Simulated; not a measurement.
An input for the program (CrPbO4 (Crocoite)):

```yaml
crystal:
  lattice:
    - [6.79, 0.0, 0.0]
    - [0.0, 7.43, 0.0]
    - [-5.2586571924, 0.0, 6.9533725059]
  atoms:
    - { symbol: Cr, position: [0.6827455781, 0.1648256637, 0.7987421291] }
    - { symbol: Cr, position: [0.3172544219, 0.6648256637, 0.7012578709] }
    - { symbol: Cr, position: [0.3172544219, 0.8351743363, 0.2012578709] }
    - { symbol: Cr, position: [0.6827455781, 0.3351743363, 0.2987421291] }
    - { symbol: Pb, position: [0.1871410961, 0.1341125341, 0.7842370291] }
    - { symbol: Pb, position: [0.8128589039, 0.6341125341, 0.7157629709] }
    - { symbol: Pb, position: [0.8128589039, 0.8658874659, 0.2157629709] }
    - { symbol: Pb, position: [0.1871410961, 0.3658874659, 0.2842370291] }
    - { symbol: O, position: [0.6494316439, 0.0945511798, 0.9623487129] }
    - { symbol: O, position: [0.3505683561, 0.5945511798, 0.5376512871] }
    - { symbol: O, position: [0.3505683561, 0.9054488202, 0.0376512871] }
    - { symbol: O, position: [0.6494316439, 0.4054488202, 0.4623487129] }
    - { symbol: O, position: [0.8549356126, 0.3467126587, 0.8754310506] }
    - { symbol: O, position: [0.1450643874, 0.8467126587, 0.6245689494] }
    - { symbol: O, position: [0.1450643874, 0.6532873413, 0.1245689494] }
    - { symbol: O, position: [0.8549356126, 0.1532873413, 0.3754310506] }
    - { symbol: O, position: [0.1828208078, 0.5129152685, 0.7454805302] }
    - { symbol: O, position: [0.8171791922, 1.0129152685, 0.7545194698] }
    - { symbol: O, position: [0.8171791922, 0.4870847315, 0.2545194698] }
    - { symbol: O, position: [0.1828208078, -0.0129152685, 0.2454805302] }
    - { symbol: O, position: [0.4038137271, 0.2105375638, 0.6106746281] }
    - { symbol: O, position: [0.5961862729, 0.7105375638, 0.8893253719] }
    - { symbol: O, position: [0.5961862729, 0.7894624362, 0.3893253719] }
    - { symbol: O, position: [0.4038137271, 0.2894624362, 0.1106746281] }
kpoints:
  mp_grid: { grid: [2, 2, 2] }
hamiltonian:
  xc: lda
scf:
  occupations: { method: fixed }
gw:
  n_empty_bands: 918
  ecut_chi: 110.0
  qp_bands: [v4, c4]
  qp_kpoints: band_edges
  screening: { model: contour_deformation }
```

```sh
dft run input.yaml --threads 24 --pin off --max-ram 82944MiB --backend cuda --events-out ev --progress --plain --runs-dir out --devices 1 --max-vram 78GiB
```

**Question.** How long will it take on 1 × NVIDIA GB200 (shared by 2 runs) with 24 threads of Arm Neoverse V2, shared host, and how much memory?

It took 16 s; on shared hardware allow 7.8 s to 31 s. Peak host memory was 3.5 GiB. The sizes that set the cost: 6843 plane waves a state, 8 irreducible k points, 1022 bands summed, 921 plane waves in the screening and 12 SCF cycles.

The screening grows as filled bands × empty bands × pairs of k points, times the square of the screening basis for the matrix.

[Paths, hosts, dates, memory and timing lines, banners, echoed tables and standing remarks are left out of the program output.]

[Logs are printed without paths, hosts, clocks, repeated set-up lines and the standing remarks that a program may print on its own settings, such as how far it seeks lower states.]

[Runs of the session that timed out or met a known fault of the program may be left out.]

[Cells called generated may have been cut or substituted from an entry of the Crystallography Open Database or the Materials Project.]

[Hosts, paths, dates, database ids (printed as entryN), source tags and the programs' standing remarks are cut or masked in the printed files.]
